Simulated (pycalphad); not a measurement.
Computed with pycalphad from the COST 507 light-alloy database (1999), at 1 atm. These are 1990s assessments: newer ones move some temperatures and phases. Phase fractions are per mole of atoms.

Give the equilibrium state of Zn-7.88Cu (at.%) at 430 K.


```
T = 430.00 K, P = 101325 Pa, N = 1 mol of atoms
G = -21255 J/mol, H = 1229 J/mol, S = 52.29 J/(mol K)  (SER reference)
chemical potentials (J/mol): Zn -18576, Cu -52577
phase             fraction      x(Zn)      x(Cu)
HCP_A3              0.5311     0.8554     0.1446
HCP_ZN              0.4689     0.9957     0.0043
```

Give the equilibrium state of Zn-7.88Cu (at.%) at 810 K.


```
T = 810.00 K, P = 101325 Pa, N = 1 mol of atoms
G = -45615 J/mol, H = 18541 J/mol, S = 79.20 J/(mol K)  (SER reference)
chemical potentials (J/mol): Zn -43441, Cu -71029
phase             fraction      x(Zn)      x(Cu)
LIQUID              0.8900     0.9330     0.0670
HCP_A3              0.1100     0.8254     0.1746
```

HCP_A3 is hcp; HCP_ZN is hcp (Zn). In Cu-Zn the hcp model also describes the ε phase near CuZn₄.
